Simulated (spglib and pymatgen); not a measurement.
Simulated powder pattern, Co Kα, λ = 1.79026 Å (kinematic, ideal powder, no thermal factors, no anomalous dispersion; the 14 strongest lines at most, above 1 %, up to 2θ = 90°):

| 2θ (°) | I/Imax (%) |
|---|---|
| 29.14 | 43 |
| 30.14 | 55 |
| 32.20 | 37 |
| 32.85 | 28 |
| 33.52 | 63 |
| 33.70 | 38 |
| 33.97 | 46 |
| 33.98 | 72 |
| 34.79 | 100 |
| 35.29 | 54 |
| 40.68 | 28 |
| 42.28 | 36 |
| 48.56 | 23 |
| 61.13 | 21 |

**Question.** Which structure gives this pattern?
(A) Ba3WO6, P1 (No. 1), a = 6.1635 Å, b = 6.6226 Å, c = 8.9510 Å, α = 87.45°, β = 89.93°, γ = 89.87°
(B) BaTiO3, C222₁ (No. 20), a = 5.7768 Å, b = 9.9505 Å, c = 14.0190 Å, α = β = γ = 90.00°
(C) Ba2CoO4, P2₁/c (No. 14), a = 5.9931 Å, b = 7.6657 Å, c = 11.8155 Å, α = γ = 90.00°, β = 118.03°
(D) Ba3SiO, Pnma (No. 62), a = 7.6982 Å, b = 10.8088 Å, c = 7.5766 Å, α = β = γ = 90.00°

**Answer.** C, Ba2CoO4, P2₁/c (No. 14), a = 5.9931 Å, b = 7.6657 Å, c = 11.8155 Å, α = γ = 90.00°, β = 118.03°

Other candidates: Ba3SiO, DFT-relaxed, Materials Project mp-755363; Ba3WO6, DFT-relaxed, Materials Project mp-1228775; BaTiO3, DFT-relaxed, Materials Project mp-558125.

Coordinates from mp-16887 of the Materials Project (computed, not measured). By spglib and pymatgen, symprec 0.01 Å.
